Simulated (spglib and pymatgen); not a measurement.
```cif
data_Br12Ge4Tl4
_chemical_formula_sum 'Tl4 Ge4 Br12'
_space_group_name_H-M_alt 'Pnma'
_space_group_IT_number 62
_space_group_name_Hall '-P 2ac 2n'
_cell_length_a 9.50261
_cell_length_b 4.18125
_cell_length_c 15.54897
_cell_angle_alpha 90.000
_cell_angle_beta 90.000
_cell_angle_gamma 90.000
loop_
_space_group_symop_operation_xyz
  'x, y, z'
  '-x, -y, -z'
  '-x+1/2, -y, z+1/2'
  'x+1/2, y, -z+1/2'
  'x+1/2, -y+1/2, -z+1/2'
  '-x+1/2, y+1/2, z+1/2'
  '-x, y+1/2, -z'
  'x, -y+1/2, z'
loop_
_atom_site_label
_atom_site_type_symbol
_atom_site_symmetry_multiplicity
_atom_site_Wyckoff_symbol
_atom_site_fract_x
_atom_site_fract_y
_atom_site_fract_z
_atom_site_occupancy
Tl1 Tl 4 c 0.07902 0.75000 0.33140 1
Ge1 Ge 4 c 0.16182 0.25000 0.06388 1
Br1 Br 4 c 0.16717 0.25000 0.49642 1
Br2 Br 4 c 0.01763 0.25000 0.88013 1
Br3 Br 4 c 0.29664 0.25000 0.20727 1
```

Task: Compute the powder pattern for neutron radiation (λ = 1.5401 Å).

Result: Simulated powder pattern, neutron, λ = 1.5401 Å (kinematic, ideal powder, no thermal factors, coherent scattering alone; the 30 strongest lines at most, above 1 %, up to 2θ = 90°):

```tsv
2θ (°)	d (Å)	I/Imax (%)	hkl
28.97	3.079	55	(113)
28.99	3.077	83	(211)
29.66	3.009	35	(204)
30.20	2.956	44	(105)
30.44	2.933	20	(302)
30.68	2.911	100	(212)
35.95	2.495	50	(015)
42.65	2.117	31	(314)
43.23	2.091	57	(020)
45.38	1.996	20	(412)
47.26	1.921	38	(117)
47.32	1.919	19	(413)
53.30	1.717	25	(224)
53.64	1.707	32	(125)
54.25	1.689	19	(512)
58.31	1.581	20	(514)
61.02	1.517	26	(309)
61.68	1.502	16	(423)
64.63	1.441	29	(1 1 10)
68.69	1.365	21	(517)
70.61	1.332	19	(231)
71.50	1.318	24	(232)
76.34	1.246	18	(622)
77.35	1.232	18	(617)
77.69	1.228	38	(329)
82.18	1.172	17	(137)
84.74	1.143	28	(810)
85.26	1.137	16	(2 2 11)
87.65	1.112	17	(723)
89.10	1.098	32	(4 1 12)
```

The structure is the DFT-relaxed one (GGA, GGA+U or r2SCAN) of Materials Project entry mp-998746. Analysis: spglib and pymatgen, 0.01 Å.
